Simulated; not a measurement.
Output of an unnamed-code run (abridged):

```
WARN basis.ecutwfc = 420 eV, the default
WARN dft: RAYON_NUM_THREADS=1 ignored (pool sized by the plan → 1); use --threads N
Pseudopotentials: kind: paw
Pseudopotential: S, paw, valence charge 6
Pseudopotential: Co, paw, valence charge 17
Crystal: 4 atoms, lattice volume = 56.445 Å³
Basis set: ecut = 420 eV, 1101 PW (Γ), exchange–correlation on 72×72×48 points (8 copies of the dense FFT grid, shifted against one another)
Bands: 32, of which v1, the nominal top of the filled ones, is band 23 counted from 1 (22 counted from 0)
Symmetry: 8 space group operations
Space group: Cmcm (ITA 63), of the structure as read, at distance tolerance 3.8e-5 Å
Magnetic group: BNS 63.457 (UNI 555), of the structure as read, at distance tolerance 3.8e-5 Å
k-points: 64 of 343
Initial density: superposition of atomic densities (chi_scale 0.1, normalization cell)
Starting moments: Σ|m| = 6 μB on 2 of 4 sites
Initial wavefunctions: pseudopotential atomic-orbital guess
Eigensolver: davidson
Functional: x = pbe(κ = 0.804, μ = 0.2195149727645171), c = pbe(β = 0.06672455060314922)
iter 1 solved again at ethr=1.19e-3 eV; its pass at ethr=3.10e-3 eV (dr2=5.47e-1 eV) is discarded
SCF iter   1: F=—  HF=-12049.409227 eV  |F-HF|=—  |Δ(HF+E_count)|=         —  Δρ=7.90e-2 (↑4.95e-2 ↓7.90e-2)  dr2=5.27e-1  dr2_m=2.07e0  M=4.089 μB ∫|m|=4.280 μB  β_m=0.30  ethr=1.19e-3  ⟨swp⟩=1.1  Hψ=22995  notcnv=0
Mixer restart at iter 1: flushing history
all-band conjugate gradients solve this SCF's bands
preconditioner: auto → Kerker (q_TF=auto, 2.637 Å⁻¹)
spin=Collinear: Kerker preconditioning applied to the charge; magnetization (m = ρ↑ − ρ↓) channel mixes plain (no charge-response kernel on spin).
SCF iter   2: F=—  HF=-12050.422400 eV  |F-HF|=—  |Δ(HF+E_count)|=    1.01e0  Δρ=6.57e-2 (↑4.54e-2 ↓6.57e-2)  dr2=3.59e-1  dr2_m=1.55e0  M=3.869 μB ∫|m|=4.079 μB  β_m=0.44  ethr=1.14e-3  ⟨swp⟩=2.0  Hψ=6355  notcnv=0
   [... lines left out ...]
SCF iter  14: F=—  HF=-12051.952291 eV  |F-HF|=—  |Δ(HF+E_count)|=   8.47e-6  S|Δr|=    0.00e0  Δρ=3.53e-5 (↑2.01e-5 ↓3.53e-5)  dr2=6.40e-7  dr2_m=2.75e-7  M=2.673 μB ∫|m|=3.025 μB  β_m=0.76  ethr=9.21e-9  ⟨swp⟩=2.0  Hψ=6644  notcnv=0  defer=301
SCF iter  15: F=—  HF=-12051.952291 eV  |F-HF|=—  |Δ(HF+E_count)|=   2.28e-7  S|Δr|=    0.00e0  Δρ=2.36e-5 (↑5.61e-6 ↓2.36e-5)  dr2=2.82e-7  dr2_m=5.49e-8  M=2.673 μB ∫|m|=3.026 μB  β_m=0.88  ethr=1.39e-9  ⟨swp⟩=2.1  Hψ=4815  notcnv=0  defer=301
SCF iter  16: F=—  HF=-12051.952292 eV  |F-HF|=—  |Δ(HF+E_count)|=   8.26e-8  S|Δr|=    0.00e0  Δρ=2.10e-5 (↑8.43e-6 ↓2.10e-5)  dr2=3.23e-7  dr2_m=2.34e-8  M=2.673 μB ∫|m|=3.026 μB  β_m=0.83  ethr=6.13e-10  ⟨swp⟩=1.3  Hψ=3860  notcnv=0  defer=301
SCF iter  17: F=-12051.952292 eV  HF=-12051.952292 eV  |F-HF|=6.18e-11  |Δ(HF+E_count)|=   2.24e-8  S|Δr|=    0.00e0  Δρ=1.19e-6 (↑3.85e-7 ↓1.19e-6)  dr2=2.77e-10  dr2_m=2.15e-10  M=2.673 μB ∫|m|=3.026 μB  ethr=2.17e-10  ⟨swp⟩=8.0  Hψ=16358  notcnv=0
SCF 1 converged in 17 iterations: F = -12051.952292 eV  dr2 = 2.77e-10
Stability not checked (fill_not_monotonic)
SCF converged after 17 iterations
Magnetization: 2.6727 μB (24.3364 up, 21.6636 down)
Absolute magnetization: 3.0268 μB (∫|ρ↑−ρ↓|, with the PAW one-centre terms)
Spin contamination: 0.1143 ħ² per cell (⟨S²⟩ above its minimum at these occupations)
Per-site moments (μB) at R_I (Å): [(0.014555106546448955, 0.8660137818662644), (0.014555106546448216, 0.8660137818662644), (1.381881155164142, 1.0637277151996003), (1.3818811551641421, 1.0637277151996003)]
Free energy (F): -12051.952292 eV
Harris-Foulkes:  -12051.952292 eV  (|F-HF|=6.18e-11)
Internal energy: -12051.952517 eV  (E = F + TS)
E sigma→0 (E₀):  -12051.952367 eV
Entropy (-TS):   0.000226 eV (0.056 meV/atom)
Fermi energy:    13.129388 eV
Step filling:    the computed levels leave a gap of 0.0011 eV = 0.0 smearing widths
--- Per-component energies (eV) ---
  E_band       = -608.515330
  E_kinetic    = 1117.215162
  E_local      = -7417.636529  (includes V_loc(G=0)·N_el)
  E_nonlocal   = 995.099245
  E_hartree    = 3144.544207
  E_xc         = -507.126416
  E_vxc        = -578.592671  (∫ρ·V_xc dr)
  E_paw        = -4246.555597  (= ΣΔE_a)
  E_vpaw       = -1013.689141  (= ΣTr[D̂ρ^β])
  E_aug_tail   = 0.000144  (compensation charges beyond the density's cutoff)
  E_ewald      = -5137.492733
  E_smearing   = 0.000226  (= −TS)
  E_closure    = -0.000000  (closes the sum)
  Σ components = -12051.952292   (vs F -12051.952292, Δ=0.00e0)
--- Forces (eV/Å), atoms counted from 1 ---
  atom   1  S      0.00000000    -4.76030633    -0.00000000
  atom   2  S      0.00000000     4.76030633     0.00000000
  atom   3  Co     0.00000000     0.60803482     0.00000000
  atom   4  Co     0.00000000    -0.60803482    -0.00000000
   [... lines left out ...]
--- Stress (GPa, compression-positive) ---
      -12.200311      -0.000000      -0.000000
       -0.000000      -1.817223       0.000000
       -0.000000       0.000000      19.691717
  P = ⅓ Tr σ = 1.8914 GPa (18.914 kbar)
  The stress holds the Pulay correction. Without it, at fixed plane waves, as pw.x and ABINIT print it: P = 1.8192 GPa
--- Band table (eV; the first three rows and the last of 128) ---
  k-point 0 ↑: bands = ["-82.2192", "-82.2176", "-45.6082", "-45.5941", "-45.5665", "-45.5616", "-45.4866", "-45.4787", "-5.6184", "1.3818", "4.9371", "6.5740", "6.7652", "8.5196", "10.7913", "10.8409", "11.0433", "11.1145", "11.1368", "11.5103", [...]
  k-point 1 ↑: bands = ["-82.2191", "-82.2176", "-45.6074", "-45.5948", "-45.5662", "-45.5617", "-45.4868", "-45.4797", "-5.3941", "0.8999", "4.4006", "6.6903", "6.8941", "9.7211", "10.2165", "10.4663", "11.0738", "11.0767", "11.2096", "11.5292", [...]
  k-point 2 ↑: bands = ["-82.2188", "-82.2178", "-45.6054", "-45.5966", "-45.5654", "-45.5623", "-45.4871", "-45.4822", "-4.7275", "-0.5193", "4.4071", "6.7978", "7.2631", "9.3355", "9.6278", "10.5410", "11.1684", "11.2714", "11.2774", "11.6245", [...]
  k-point 63 ↓: bands = ["-80.6182", "-80.6180", "-44.0205", "-44.0197", "-43.9893", "-43.9885", "-43.9478", "-43.9462", "-3.5387", "-2.1099", "4.3063", "5.5694", "8.2722", "9.1643", "10.9842", "11.4641", "12.2405", "12.2907", "12.4468", "12.4648", [...]
```

The structure:

```xyz
4
Lattice="1.7565 -4.6416 0.0000 1.7565 4.6416 0.0000 0.0000 0.0000 3.4616" Properties=species:S:1:pos:R:3 pbc="T T T"
S      1.7565    -0.5941     0.8654
S      1.7565     0.5941     2.5962
Co     1.7565    -3.2932     0.8654
Co     1.7565     3.2932     2.5962
```
Moments meant for the start (each program seeds them in its own way; μB, in the order of the atoms S S Co Co): 0.0 0.0 3.0 3.0.

### Question
Write an input that gives this output.

### Answer
Other spellings and defaults could give the same log, and not every line can be read from it. The input that was run (DFT, PBE, plane waves, default PAW files):

Input for the unnamed code:
```yaml
crystal:
  lattice:
    - [1.75650600, -4.64163100, 0.00000000]
    - [1.75650600, 4.64163100, 0.00000000]
    - [0.00000000, 0.00000000, 3.46158300]
  atoms:
    - { symbol: S, position_ang: [1.75650600, -0.59412877, 0.86539575] }
    - { symbol: S, position_ang: [1.75650600, 0.59412877, 2.59618725] }
    - { symbol: Co, position_ang: [1.75650600, -3.29323719, 0.86539575], spin: 3.0 }
    - { symbol: Co, position_ang: [1.75650600, 3.29323719, 2.59618725], spin: 3.0 }
kpoints:
  mp_grid: { grid: [7, 7, 7] }
hamiltonian:
  xc: pbe
  pseudopotentials: { kind: paw }
magnetization:
  spin_polarized: true
scf:
  occupations: { method: cold, width: 0.0037 Ry }
output:
  forces: true
  eigenvalues: true
  stress: true
```

The starting cell was generated: these elements placed on a structure prototype, without a prior relaxation; it need not be a known phase or ordering of this composition. Its lattice was rescaled by a random factor within 2.5 % of one. The magnetic order is the one reached from the typed start; others were not searched systematically. Forces in this geometry exceed 1 eV/Å. The unnamed code's pressure includes its estimate of the finite-basis (Pulay) stress.

The unnamed code is a first-principles code.
